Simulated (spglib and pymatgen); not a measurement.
Space group Pbam (No. 55); a = 12.184 Å, b = 14.331 Å, c = 4.594 Å, α = β = γ = 90.00°

| atom | site | symmetry | x | y | z |
|---|---|---|---|---|---|
| Ca | 4g | ..m | 0.3224 | 0.0139 | 0.0000 |
| Ca | 4g | ..m | 0.0908 | 0.2480 | 0.0000 |
| Ca | 2a | ..2/m | 0.0000 | 0.0000 | 0.0000 |
| In | 4h | ..m | 0.3365 | 0.2133 | 0.5000 |
| Sb | 4h | ..m | 0.0364 | 0.4045 | 0.5000 |
| Sb | 4h | ..m | 0.1508 | 0.0935 | 0.5000 |
| Sb | 4g | ..m | 0.3381 | 0.3288 | 0.0000 |

**Question.** Do the factor-group analysis of the Γ-point phonons.

**Answer.** Point group mmm, 26 atoms in the primitive cell, 78 modes. Γ = 12Ag + 12B1g + 6B2g + 6B3g + 7Au + 7B1u + 14B2u + 14B3u. Acoustic: B1u + B2u + B3u. IR active: 6B1u + 13B2u + 13B3u. Raman active: 12Ag + 12B1g + 6B2g + 6B3g. Silent: 7Au. (Labels as in phonopy's character tables, standard setting.)

Coordinates from mp-649479 of the Materials Project (computed, not measured). By spglib and pymatgen, symprec 0.01 Å.
